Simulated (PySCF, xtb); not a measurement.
Zr(OH)4 (H4O4Zr), SMILES [OH][Zr]([OH])([OH])[OH], multiplicity 1. The values are those of a single conformer.

Harmonic wavenumbers (cm⁻¹) from GFN2-xTB in xtb at its own minimum, in rising order: 73, 92, 96, 98, 138, 189, 190, 200, 270, 432, 450, 451, 463, 521, 542, 556, 556, 3517, 3520, 3523, 3526.

Task: What does PBE0-D3(BJ)/def2-SVP (PySCF) give at its own minimum? (Estimate from the structure and the level; the computed values follow.)

Result: 173, 173, 173, 175, 175, 177, 177, 177, 258, 258, 290, 290, 290, 720, 720, 720, 722, 4047, 4047, 4047, 4053. Paired by order, the mean absolute difference is 186 cm⁻¹ and the zero-point energies are 27.7 and 31.3 kcal/mol.
